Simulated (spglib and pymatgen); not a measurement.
# PmNd: a form to analyse

```yaml
crystal:
  lattice:
    - [3.74164, 0.00000, 0.00000]
    - [-1.87082, 3.24036, 0.00000]
    - [0.00000, 0.00000, 5.89556]
  atoms:
    - { symbol: Pm, position: [0.66667, 0.33333, 0.00000] }
    - { symbol: Nd, position: [0.00000, 0.00000, 0.50000] }
```

**Question.** Compute the reciprocal basis b1, b2, b3 (a_i·b_j = 2π δ_ij).

**Answer.** rows in 1/Å:
```
1.6793  0.9695  0.0000
0.0000  1.9390  0.0000
0.0000  0.0000  1.0657
```

Zone volume 3.470 Å⁻³.

**Question.** Reduce the Γ-centred 13×13×8 Monkhorst–Pack mesh by symmetry and time reversal: how many points are left?

**Answer.** 105 of 1352.

The structure is the DFT-relaxed one (GGA, GGA+U or r2SCAN) of Materials Project entry mp-1186614. Analysis: spglib and pymatgen, 0.01 Å.
